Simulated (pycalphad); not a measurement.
Computed with pycalphad from the COST 507 light-alloy database (1999), at 1 atm. The database dates from 1999; later assessments differ in places, in temperatures and in the compounds included.

Molar enthalpy of Al-2.66Sn (at.%) in equilibrium (SER reference):

```csv
T (K),H (kJ/mol),phases
1100,34.58,liquid
1050,33.00,liquid
1000,31.42,liquid
950,29.83,liquid
925,29.04,liquid
900,21.73,fcc + liquid
850,16.20,fcc + liquid
800,14.35,fcc + liquid
750,12.71,fcc + liquid
700,11.16,fcc + liquid
650,9.66,fcc + liquid
600,8.21,fcc + liquid
550,6.79,fcc + liquid
500,5.22,fcc + bct (Sn)
475,4.54,fcc + bct (Sn)
450,3.88,fcc + bct (Sn)
400,2.56,fcc + bct (Sn)
350,1.29,fcc + bct (Sn)
```

Cooling from 925 K to 500 K, across the freezing range, releases 23.8 kJ/mol, or 810 J/g. The slope is 32 J/(mol K) in the liquid and 27 J/(mol K) just below the solidus, where it includes any heat of precipitation. Liquidus 918 K, solidus 502 K. Changes were sought between steps of 25 K, so a narrower field can be missed.
